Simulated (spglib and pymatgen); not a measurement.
## DyInRh in P-62m

```cif
data_Dy3In3Rh3
_chemical_formula_sum 'Dy3 In3 Rh3'
_space_group_name_H-M_alt 'P-62m'
_space_group_IT_number 189
_space_group_name_Hall 'P -6 -2'
_cell_length_a 7.45307
_cell_length_b 7.45307
_cell_length_c 3.93102
_cell_angle_alpha 90.000
_cell_angle_beta 90.000
_cell_angle_gamma 120.000
loop_
_atom_site_label
_atom_site_type_symbol
_atom_site_symmetry_multiplicity
_atom_site_Wyckoff_symbol
_atom_site_fract_x
_atom_site_fract_y
_atom_site_fract_z
_atom_site_occupancy
Dy1 Dy 3 g 0.40660 0.40660 0.50000 1
In1 In 3 f 0.00000 0.25580 0.00000 1
Rh1 Rh 1 b 0.00000 0.00000 0.50000 1
Rh2 Rh 2 c 0.33333 0.66667 0.00000 1
```

**Question.** Do the factor-group analysis of the Γ-point phonons.

**Answer.** Point group -6m2, 9 atoms in the primitive cell, 27 modes. Γ = 2A1' + 2A2' + 7E' + A1'' + 4A2'' + 2E''. Acoustic: E' + A2''. IR active: 6E' + 3A2''. Raman active: 2A1' + 6E' + 2E''. Silent: 2A2' + A1''. (Labels as in phonopy's character tables, standard setting.)

**Question.** Can this crystal be polar, piezoelectric or chiral, and how many independent tensor components has it?

**Answer.** Point group: -6m2
Centre of inversion: no
Chiral (Sohncke) group: no
Spontaneous polarisation: forbidden
Dielectric tensor: 2 independent; non-zero ε11, ε22, ε33
Piezoelectric tensor: 1 independent; non-zero d11, d12, d26
Elastic tensor: 5 independent; non-zero C11, C12, C13, C22, C23, C33, C44, C55, C66

(Cartesian frame: a along x, b in the xy plane; Voigt indices.)

The structure is the DFT-relaxed one (GGA, GGA+U or r2SCAN) of Materials Project entry mp-567588. Analysis: spglib and pymatgen, 0.01 Å.
